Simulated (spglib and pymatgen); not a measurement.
# PmI3: one structure

An unreduced description of a crystal follows.

```
CELL_PARAMETERS angstrom
     -6.40177    -5.21754     8.43151
     -2.62429    -2.08603   -10.54903
      6.18585     0.12587    10.05064
ATOMIC_POSITIONS crystal
  I  0.60689 0.55666 0.03897
  I  0.81750 0.68851 0.74958
  I  0.97504 0.92482 0.40713
  I  0.18566 0.42482 0.11774
  I  0.60689 0.18851 0.03897
  I  0.18566 0.05666 0.11774
  Pm 0.06294 0.55666 0.49502
  Pm 0.72961 0.05666 0.66169
```

**Question.** Reduce this cell to its standard setting and name the space group.

**Answer.** Hexagonal, point group 6/mmm, Pearson symbol hP8; the primitive cell holds 8 atoms. Sites, in one of the equivalent choices of origin:

Space group P6₃/mmc (No. 194); a = b = 11.0689 Å, c = 4.0958 Å, α = β = 90.00°, γ = 120.00°

| atom | site | symmetry | x | y | z |
|---|---|---|---|---|---|
| Pm | 2d | -6m2 | 0.6667 | 0.3333 | 0.2500 |
| I | 6h | mm2 | 0.2106 | 0.4212 | 0.2500 |

Coordinates from mp-863695 of the Materials Project (computed, not measured). Worked out with spglib and pymatgen to 0.01 Å.
